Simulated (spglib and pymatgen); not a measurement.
EuGa2 in P6/mmm

Space group P6/mmm (No. 191); a = b = 4.270 Å, c = 4.553 Å, α = β = 90.00°, γ = 120.00°

```tsv
atom	site	symmetry	x	y	z
Eu	1a	6/mmm	0.0000	0.0000	0.0000
Ga	2d	-6m2	0.3333	0.6667	0.5000
```

Problem. Expand the sites to the full conventional cell.

Solution. 3 atoms, in fractional coordinates:

```csv
atom,x,y,z
Eu,0.0000,0.0000,0.0000
Ga,0.3333,0.6667,0.5000
Ga,0.6667,0.3333,0.5000
```

Coordinates from mp-21168 of the Materials Project (computed, not measured). Worked out with spglib and pymatgen to 0.01 Å.
